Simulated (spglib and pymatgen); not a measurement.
Space group Pmn2₁ (No. 31); a = 8.227 Å, b = 7.255 Å, c = 6.884 Å, α = β = γ = 90.00°

```tsv
atom	site	symmetry	x	y	z
Ag	4b	1	0.2531	0.1730	0.0151
Sn	2a	m..	0.5000	0.3313	0.4984
Hg	2a	m..	0.0000	0.3503	0.5121
S	2a	m..	0.0000	0.3488	0.8864
S	4b	1	0.2582	0.1650	0.3854
S	2a	m..	0.0000	0.6745	0.3546
```

### Question
Generate every atomic position in the conventional cell.

### Answer
16 atoms, in fractional coordinates:

```csv
atom,x,y,z
Ag,0.2469,0.8270,0.5151
Ag,0.2531,0.1730,0.0151
Ag,0.7469,0.1730,0.0151
Ag,0.7531,0.8270,0.5151
Sn,0.0000,0.6687,0.9984
Sn,0.5000,0.3313,0.4984
Hg,0.0000,0.3503,0.5121
Hg,0.5000,0.6497,0.0121
S,0.0000,0.3488,0.8864
S,0.5000,0.6512,0.3864
S,0.2418,0.8350,0.8854
S,0.2582,0.1650,0.3854
S,0.7418,0.1650,0.3854
S,0.7582,0.8350,0.8854
S,0.0000,0.6745,0.3546
S,0.5000,0.3255,0.8546
```

Coordinates from mp-1214926 of the Materials Project (computed, not measured). (spglib and pymatgen; tolerance 0.01 Å.)
